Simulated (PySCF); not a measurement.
Gas-phase reaction: 3 InCH3 = 3 InH + C3H6 (cyclic)

Computed with PySCF (xtb for GFN2) and rigid-rotor harmonic-oscillator thermochemistry at 1 bar. † marks an energy on the PBE0/def2-TZVP geometry and frequencies; other levels use their own. MP2 and CCSD(T) freeze the core. All species are closed-shell singlets. In: scalar-relativistic def2 core potential, no spin-orbit coupling. InCH3, InH: computed as isolated molecules; such fragments, hydroxides, amides, oligomers or adducts are transient or little studied in the gas. MP2 isn't extrapolated to the basis-set limit; its ΔH°(298 K) is 165.4 kJ in def2-SVP and 212.3 kJ in def2-TZVPP. CCSD(T) isn't extrapolated to the basis-set limit; its ΔH°(298 K) is 150.3 kJ in def2-SVP and 193.0 kJ in def2-TZVPP. The harmonic model lacks anharmonicity and excited electronic states, which grow with temperature; levels with a mode under 35 cm⁻¹ are left out.

ΔH° and ΔS° at 298 K: BLYP/def2-TZVP† 176 kJ, 82 J/K; CCSD(T)/def2-SVP† 150 kJ, 82 J/K; GFN2-xTB -58 kJ, 74 J/K; MP2/def2-SVP† 165 kJ, 82 J/K; PBE/def2-SVP 155 kJ, 80 J/K; PBE/def2-TZVP† 180 kJ, 82 J/K.

With the heat capacities included, give log10 K (1 bar) at 500, 600, 800, 1200, 2500 K from BLYP/def2-TZVP†, CCSD(T)/def2-SVP†, GFN2-xTB, MP2/def2-SVP†, PBE/def2-SVP, PBE/def2-TZVP†.


```tsv
T (K)	BLYP/def2-TZVP†	CCSD(T)/def2-SVP†	GFN2-xTB	MP2/def2-SVP†	PBE/def2-SVP	PBE/def2-TZVP†
500	-14.1	-11.5	9.9	-13.1	-12.1	-14.6
600	-11.1	-8.9	8.9	-10.2	-9.5	-11.5
800	-7.3	-5.7	7.6	-6.7	-6.1	-7.6
1200	-3.5	-2.4	6.3	-3.1	-2.7	-3.7
2500	0.5	1.0	5.1	0.7	0.8	0.4
```
